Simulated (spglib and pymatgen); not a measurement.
A powder of Mg₂CoB₂Ir₅ is tetragonal.

Simulated powder pattern, Cu Kα, λ = 1.54184 Å (kinematic, ideal powder, no thermal factors, no anomalous dispersion; the 18 strongest lines at most, above 1 %, up to 2θ = 90°):

```tsv
2θ (°)	I/Imax (%)
21.03	53
29.91	51
30.87	94
34.22	59
37.65	39
38.10	24
39.32	84
41.26	27
42.81	53
43.52	100
46.75	61
50.81	58
53.70	29
64.32	20
70.49	27
74.99	23
78.06	24
78.91	52
```

### Question
What lattice and cell parameters give these lines?

### Answer
Centring P, a = b = 9.447 Å, c = 2.897 Å, α = β = γ = 90.00°. Lines: 21.03° (210), 29.91° (310), 30.87° (001), 34.22° (320), 37.65° (211), 38.10° (400), 39.32° (410), 41.26° (221), 42.81° (420), 43.52° (311), 46.75° (321), 50.81° (411), 53.70° (421), 64.32° (002), 70.49° (710)+(550), 74.99° (631), 78.06° (412), 78.91° (711)+(551). The structure behind the pattern has space group P4/mbm (No. 127); the lines alone need not fix it.

Structure: Materials Project mp-1106047, relaxed with DFT. (spglib and pymatgen; tolerance 0.01 Å.)
